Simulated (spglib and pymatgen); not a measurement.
# Ho$_{2}$SiSeO$_{4}$ structure problem

Space group Pbcm (No. 57); a = 6.0420 Å, b = 6.9509 Å, c = 10.8214 Å, α = 90.00°, β = 90.00°, γ = 90.00°

```tsv
atom	site	symmetry	x	y	z
Ho	4c	2..	0.6094	0.2500	0.0000
Ho	4d	..m	0.1341	0.4723	0.2500
Si	4c	2..	0.1147	0.2500	0.0000
Se	4d	..m	0.4290	0.1319	0.2500
O	8e	1	0.2784	0.4322	0.0314
O	8e	1	0.0524	0.7406	0.1210
```

Problem. List the spots of the zero-order Laue zone for the beam along [210].

Solution. one of each Friedel pair, out to 0.69 1/Å (kinematic intensities, thin crystal, no double diffraction; above 0.5 % of the strongest):

| hkl | g (1/Å) | d (Å) | I (%) |
|---|---|---|---|
| 002 | 0.185 | 5.411 | 0.9 |
| 1 -2 0 | 0.332 | 3.013 | 7.1 |
| 1 -2 1 | 0.345 | 2.902 | 7.4 |
| 1 -2 -1 | 0.345 | 2.902 | 7.4 |
| 004 | 0.370 | 2.705 | 100 |
| 1 -2 2 | 0.380 | 2.632 | 0.8 |
| 1 -2 -2 | 0.380 | 2.632 | 0.8 |
| 1 -2 3 | 0.432 | 2.312 | 6.8 |
| 1 -2 -3 | 0.432 | 2.312 | 6.8 |
| 1 -2 4 | 0.497 | 2.013 | 18 |
| 1 -2 -4 | 0.497 | 2.013 | 18 |
| 1 -2 5 | 0.569 | 1.758 | 3.3 |
| 1 -2 -5 | 0.569 | 1.758 | 3.3 |
| 2 -4 2 | 0.689 | 1.451 | 2.3 |
| 2 -4 -2 | 0.689 | 1.451 | 2.3 |

The structure is the DFT-relaxed one (GGA, GGA+U or r2SCAN) of Materials Project entry mp-18584. Analysis: spglib and pymatgen, 0.01 Å.
